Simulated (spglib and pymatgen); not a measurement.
```cif
data_Rb3Sm3Te6
_chemical_formula_sum 'Rb3 Sm3 Te6'
_space_group_name_H-M_alt 'R-3m :H'
_space_group_IT_number 166
_space_group_name_Hall '-R 3 2"'
_cell_length_a 4.59626
_cell_length_b 4.59626
_cell_length_c 25.52293
_cell_angle_alpha 90.000
_cell_angle_beta 90.000
_cell_angle_gamma 120.000
loop_
_atom_site_label
_atom_site_type_symbol
_atom_site_symmetry_multiplicity
_atom_site_Wyckoff_symbol
_atom_site_fract_x
_atom_site_fract_y
_atom_site_fract_z
_atom_site_occupancy
Rb1 Rb 3 a 0.00000 0.00000 0.00000 1
Sm1 Sm 3 b 0.00000 0.00000 0.50000 1
Te1 Te 6 c 0.00000 0.00000 0.23470 1
```

Decompose the zone-centre vibrations into irreducible representations and say which are IR or Raman active.

Point group -3m, 4 atoms in the primitive cell, 12 modes. Γ = A1g + Eg + 3A2u + 3Eu. Acoustic: A2u + Eu. IR active: 2A2u + 2Eu. Raman active: A1g + Eg. Silent: none. (Labels as in phonopy's character tables, standard setting.)

State what symmetry allows for the dielectric, piezoelectric and elastic tensors.

Point group: -3m
Centre of inversion: yes
Chiral (Sohncke) group: no
Spontaneous polarisation: forbidden
Dielectric tensor: 2 independent; non-zero ε11, ε22, ε33
Piezoelectric tensor: all zero
Elastic tensor: 6 independent; non-zero C11, C12, C13, C14, C22, C23, C24, C33, C44, C55, C56, C66

(Cartesian frame: a along x, b in the xy plane; Voigt indices.)

Structure: Materials Project mp-999269, relaxed with DFT. (spglib and pymatgen; tolerance 0.01 Å.)
